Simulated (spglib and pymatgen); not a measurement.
# Rb$_{3}$As in P6₃/mmc

Space group P6₃/mmc (No. 194); a = 6.0809 Å, b = 6.0809 Å, c = 10.7327 Å, α = 90.00°, β = 90.00°, γ = 120.00°

```json
[
 {"atom": "Rb", "site": "4f", "symmetry": "3m.", "x": "0.6667", "y": "0.3333", "z": "0.0804"},
 {"atom": "Rb", "site": "2b", "symmetry": "-6m2", "x": "0.0000", "y": "0.0000", "z": "0.2500"},
 {"atom": "As", "site": "2c", "symmetry": "-6m2", "x": "0.3333", "y": "0.6667", "z": "0.2500"}
]
```

Question: List all atoms of the conventional cell.

Answer: 8 atoms, in fractional coordinates:

| atom | x | y | z |
|---|---|---|---|
| Rb | 0.3333 | 0.6667 | 0.5804 |
| Rb | 0.3333 | 0.6667 | 0.9196 |
| Rb | 0.6667 | 0.3333 | 0.0804 |
| Rb | 0.6667 | 0.3333 | 0.4196 |
| Rb | 0.0000 | 0.0000 | 0.2500 |
| Rb | 0.0000 | 0.0000 | 0.7500 |
| As | 0.3333 | 0.6667 | 0.2500 |
| As | 0.6667 | 0.3333 | 0.7500 |

Coordinates from mp-7898 of the Materials Project (computed, not measured). Analysis: spglib and pymatgen, 0.01 Å.
